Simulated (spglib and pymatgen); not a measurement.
Film: Li(Mo3S4)2, R-3, hexagonal axes (No. 148), a = b = 9.3825 Å, c = 10.8882 Å, α = β = 90.00°, γ = 120.00°.

Substrate: Ge, Fd-3m, origin choice 1 (No. 227), a = b = c = 5.6749 Å, α = β = γ = 90.00°; face (111).

### Question
Find a small coincidence cell for low-index faces of Li(Mo3S4)2 on Ge (111), and its misfit.

### Answer
One answer among several that fit: lattice matching after Zur and McGill, cells up to 250 Å², about 3 % in length and 1 % in angle, strain as put on the film; geometry alone, chemistry at the interface ignored.

```json
[
 {"film face": "(001)", "film meshes": "3", "substrate meshes": "16", "area (Å²)": "223.1", "side 1 (Å)": "16.05", "side 2 (Å)": "16.05", "angle (°)": "60.0", "strain 1 (%)": "-1.2", "strain 2 (%)": "-1.2"},
 {"film face": "(100)", "film meshes": "2", "substrate meshes": "14", "area (Å²)": "195.2", "side 1 (Å)": "10.62", "side 2 (Å)": "18.39", "angle (°)": "90.0", "strain 1 (%)": "-2.5", "strain 2 (%)": "-2.0"},
 {"film face": "(110)", "film meshes": "none", "substrate meshes": "–", "area (Å²)": "–", "side 1 (Å)": "–", "side 2 (Å)": "–", "angle (°)": "–", "strain 1 (%)": "–", "strain 2 (%)": "–"},
 {"film face": "(012)", "film meshes": "none", "substrate meshes": "–", "area (Å²)": "–", "side 1 (Å)": "–", "side 2 (Å)": "–", "angle (°)": "–", "strain 1 (%)": "–", "strain 2 (%)": "–"}
]
```

Ge: Coordinates from mp-32 of the Materials Project (computed, not measured).

The structure is the DFT-relaxed one (GGA, GGA+U or r2SCAN) of Materials Project entry mp-1103834. Worked out with spglib and pymatgen to 0.01 Å.
